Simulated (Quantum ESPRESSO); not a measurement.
Electric field gradients in SrCaCl₄ (changed cell)

```
CaSrCl4
1.0
    6.60039    -0.01251     0.00000
   -0.01251     6.60039     0.00000
    0.00000     0.00000     4.33101
Sr Ca Cl
1 1 4
Direct
  0.50000   0.50000   0.50000
  0.00000   0.00000   0.00000
  0.70474   0.70474   0.00000
  0.29526   0.29526   0.00000
  0.81227   0.18773   0.50000
  0.18773   0.81227   0.50000
```
The cell was made here from a computed Materials Project entry: one of 2 Ca replaced by Sr, cell and atoms relaxed (PBE without dispersion, pw.x of a modified build of Quantum ESPRESSO, symmetry kept). The parent is CaCl2 in P4₂/mnm; whether this form has been observed was not checked. The swapped cell is a model, not a known phase. Stability against distortions was not tested.

Principal values are ordered |Vxx| ≤ |Vyy| ≤ |Vzz|, η = (Vxx − Vyy)/Vzz, and C_Q = eQVzz/h is given by its size. Cores are frozen. Against all-electron runs on small test molecules, this scheme's |Vzz| missed by −3 to −9 % on Cl. Sr, Ca had no test against all-electron runs. Where η passes 0.9 the sign of Vzz means little.

Quadrupole moments taken as inputs (sizes, barn, from the tables of PySCF and pymatgen): ⁸⁷Sr 0.305, ⁴³Ca 0.0408, ³⁵Cl 0.0817.

Question: What do the calculations give at each independent site (field gradients by the PAW reconstruction of the field gradient on a scalar-relativistic PBE ground state (Quantum ESPRESSO, JTH datasets), 25 Ha, k-mesh 4×4×6 through Γ)?

Answer: 
```tsv
site	site symmetry	Vzz (a.u.)	η_Q	∣C_Q∣ (MHz)
Sr (atom 1)	mmm	-0.144	0.00	10.3 (⁸⁷Sr)
Ca (atom 2)	mmm	0.136	0.47	1.31 (⁴³Ca)
Cl1 (atoms 3, 4)	2mm	-0.438	0.90	8.41 (³⁵Cl)
Cl2 (atoms 5, 6)	m2m	-0.512	0.03	9.83 (³⁵Cl)
```
